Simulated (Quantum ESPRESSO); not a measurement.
# Input and output of a self-consistent single point for Rh (Fm-3m, 1 atom in the cell) (Quantum ESPRESSO)

Method of the run: PBE, PSlibrary PAW (PBE) pseudopotentials (plane waves; Quantum ESPRESSO).

Input:

```fortran
&CONTROL
    calculation = 'scf'
    prefix = 'Rh'
    outdir = './out'
    pseudo_dir = './'
    tprnfor = .true.
    tstress = .true.
/
&SYSTEM
    ibrav = 0
    celldm(1) = 5.10309352
    nat = 1
    ntyp = 1
    ecutwfc = 60
    ecutrho = 420
    occupations = 'smearing'
    smearing = 'fermi-dirac'
    degauss = 0.0073499
/
&ELECTRONS
    conv_thr = 1.0e-11
    mixing_beta = 0.7
/
ATOMIC_SPECIES
Rh   102.9055  Rh.pbe-spn-kjpaw_psl.1.0.0.UPF
CELL_PARAMETERS {alat}
   0.00000000     0.70710678     0.70710678
   0.70710678     0.00000000     0.70710678
   0.70710678     0.70710678     0.00000000
ATOMIC_POSITIONS {angstrom}
Rh    0.00000000    0.00000000    0.00000000
K_POINTS {automatic}
9 9 9  0 0 0
```

The program printed (abridged):

```
     file Rh.pbe-spn-kjpaw_psl.1.0.0.UPF: wavefunction(s)  4S 5S 4D renormalized
     Message from routine setup:
     using ibrav=0 with symmetry is DISCOURAGED, use correct ibrav instead
     G-vector sticks info
     --------------------
     sticks:   dense  smooth     PW     G-vecs:    dense   smooth      PW
     Sum         745     433    139                13635     5961    1067

     bravais-lattice index     =            0
     lattice parameter (alat)  =       5.1031  a.u.
     unit-cell volume          =      93.9692 (a.u.)^3
     number of atoms/cell      =            1
     number of atomic types    =            1
     number of electrons       =        17.00
     number of Kohn-Sham states=           13
     kinetic-energy cutoff     =      60.0000  Ry
     charge density cutoff     =     420.0000  Ry
     scf convergence threshold =      1.0E-11
     mixing beta               =       0.7000
     number of iterations used =            8  plain     mixing
     Exchange-correlation= SLA  PW   PBX  PBC
                           (   1   4   3   4   0   0   0)

     crystal axes: (cart. coord. in units of alat)
               a(1) = (   0.000000   0.707107   0.707107 )
               a(2) = (   0.707107   0.000000   0.707107 )
               a(3) = (   0.707107   0.707107   0.000000 )

     reciprocal axes: (cart. coord. in units 2 pi/alat)
               b(1) = ( -0.707107  0.707107  0.707107 )
               b(2) = (  0.707107 -0.707107  0.707107 )
               b(3) = (  0.707107  0.707107 -0.707107 )

     ./Rh.pbe-spn-kjpaw_psl.1.0.0.UPF
     Pseudo is Projector augmented-wave + core cor, Zval = 17.0
     Shape of augmentation charge: PSQ
     Using radial grid of 1233 points,  6 beta functions with:
     Q(r) pseudized with 0 coefficients

     atomic species   valence    mass     pseudopotential
     Rh               17.00   102.90550     Rh( 1.00)

     48 Sym. Ops., with inversion, found

   Cartesian axes

     site n.     atom                  positions (alat units)
         1        Rh     tau(   1) = (   0.0000000   0.0000000   0.0000000  )

     number of k points=    35  Fermi-Dirac smearing, width (Ry)=  0.0073
                       cart. coord. in units 2pi/alat
        k(    1) = (   0.0000000   0.0000000   0.0000000), wk =   0.0027435
        k(    2) = (   0.0785674   0.0785674  -0.0785674), wk =   0.0219479
        k(    3) = (   0.1571348   0.1571348  -0.1571348), wk =   0.0219479
   [... 32 lines left out ...]

     Dense  grid:    13635 G-vectors     FFT dimensions: (  36,  36,  36)

     Smooth grid:     5961 G-vectors     FFT dimensions: (  25,  25,  25)

     Initial potential from superposition of free atoms

     starting charge      16.9995, renormalised to      17.0000

     Self-consistent Calculation

     iteration #  1     ecut=    60.00 Ry     beta= 0.70
     Davidson diagonalization with overlap
     ethr =  1.00E-02,  avg # of iterations =  4.3

     Threshold (ethr) on eigenvalues was too large:
     Diagonalizing with lowered threshold

     Davidson diagonalization with overlap
     ethr =  2.04E-05,  avg # of iterations =  3.4

     total energy              =    -470.16956474 Ry
     estimated scf accuracy    <       0.00371811 Ry

     iteration #  2     ecut=    60.00 Ry     beta= 0.70
     Davidson diagonalization with overlap
     ethr =  2.19E-05,  avg # of iterations =  2.0

     total energy              =    -470.17023939 Ry
     estimated scf accuracy    <       0.00179899 Ry

     iteration #  3     ecut=    60.00 Ry     beta= 0.70
     Davidson diagonalization with overlap
     ethr =  1.06E-05,  avg # of iterations =  2.0

     total energy              =    -470.17070151 Ry
     estimated scf accuracy    <       0.00006214 Ry

   [... 3 blocks of this kind left out ...]

     iteration #  7     ecut=    60.00 Ry     beta= 0.70
     Davidson diagonalization with overlap
     ethr =  3.59E-12,  avg # of iterations =  2.2

     total energy              =    -470.17070815 Ry
     estimated scf accuracy    <          7.1E-11 Ry

     iteration #  8     ecut=    60.00 Ry     beta= 0.70
     Davidson diagonalization with overlap
     ethr =  4.19E-13,  avg # of iterations =  2.1

     End of self-consistent calculation

          k = 0.0000 0.0000 0.0000 (   725 PWs)   bands (ev):

   -56.5250 -23.9950 -23.9950 -23.9950  14.4878  19.3399  19.3399  19.3399
    21.3791  21.3791  38.4397  43.7584  43.7584

          k = 0.0786 0.0786-0.0786 (   737 PWs)   bands (ev):

   -56.5127 -24.0793 -24.0065 -24.0065  14.9634  19.1497  19.5136  19.5136
    21.2947  21.2947  39.0726  41.6141  44.4365

   [... 33 blocks of this kind left out ...]

     the Fermi energy is    22.2985 ev

!    total energy              =    -470.17070815 Ry
     estimated scf accuracy    <          7.4E-13 Ry
     smearing contrib. (-TS)   =      -0.00316978 Ry
     internal energy E=F+TS    =    -470.16753836 Ry

     The total energy is F=E-TS. E is the sum of the following terms:
     one-electron contribution =     -48.31609941 Ry
     hartree contribution      =      37.78589162 Ry
     xc contribution           =     -29.66169010 Ry
     ewald contribution        =    -183.60123310 Ry
     one-center paw contrib.   =    -246.37440737 Ry

     convergence has been achieved in   8 iterations

     Forces acting on atoms (cartesian axes, Ry/au):

     atom    1 type  1   force =     0.00000000    0.00000000    0.00000000

     Total force =     0.000000     Total SCF correction =     0.000000

          total   stress  (Ry/bohr**3)                   (kbar)     P=       17.95
   0.00012202  -0.00000000  -0.00000000           17.95       -0.00       -0.00
  -0.00000000   0.00012202  -0.00000000           -0.00       17.95       -0.00
  -0.00000000  -0.00000000   0.00012202           -0.00       -0.00       17.95

   JOB DONE.
```

The run converged in 8 iterations.

The starting cell has typed, rounded lattice constants, without a prior relaxation at this level. Its lattice was rescaled by up to half a per cent. Spin polarisation is off.
